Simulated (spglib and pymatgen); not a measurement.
Total pair distribution g(r) of the ideal crystal, all pairs weighted alike, broadened by a Gaussian of σ = 0.08 Å:

```tsv
r (Å)	g(r)
1.4	0.00
1.5	0.04
1.6	0.63
1.7	1.95
1.8	1.27
1.9	0.17
2.0	0.01
2.1	0.06
2.2	0.75
2.3	2.13
2.4	1.36
2.5	0.30
2.6	0.78
2.7	2.00
2.8	3.06
2.9	2.42
3.0	0.77
3.1	0.10
3.2	0.00
3.3	0.03
3.4	0.44
3.5	1.32
3.6	1.29
3.7	1.10
3.8	1.02
3.9	1.51
4.0	0.97
4.1	0.44
4.2	1.32
4.3	1.39
4.4	0.79
4.5	1.13
4.6	0.74
4.7	0.62
4.8	1.17
4.9	1.19
5.0	1.56
5.1	1.34
5.2	1.16
5.3	1.02
5.4	0.49
5.5	0.53
5.6	0.98
5.7	1.14
5.8	0.62
5.9	0.49
6.0	0.64
```

### Question
Which structure gives this pair distribution?
(A) VBiO4, C2/c (No. 15), a = 7.3379 Å, b = 11.7477 Å, c = 5.1774 Å, α = γ = 90.00°, β = 134.88°
(B) Er2SO2, P-3m1 (No. 164), a = b = 3.7380 Å, c = 6.5220 Å, α = β = 90.00°, γ = 120.00°
(C) VBiO4, I4₁/a, origin choice 1 (No. 88), a = b = 5.1221 Å, c = 11.5921 Å, α = β = γ = 90.00°
(D) ErVO4, I4₁/a, origin choice 1 (No. 88), a = b = 4.9841 Å, c = 11.0259 Å, α = β = γ = 90.00°

### Answer
D, ErVO4, I4₁/a, origin choice 1 (No. 88), a = b = 4.9841 Å, c = 11.0259 Å, α = β = γ = 90.00°

Other candidates: VBiO4, DFT-relaxed, Materials Project mp-23044; Er2SO2, DFT-relaxed, Materials Project mp-12671; VBiO4, DFT-relaxed, Materials Project mp-23506.

Structure: Materials Project mp-18880, relaxed with DFT. Worked out with spglib and pymatgen to 0.01 Å.
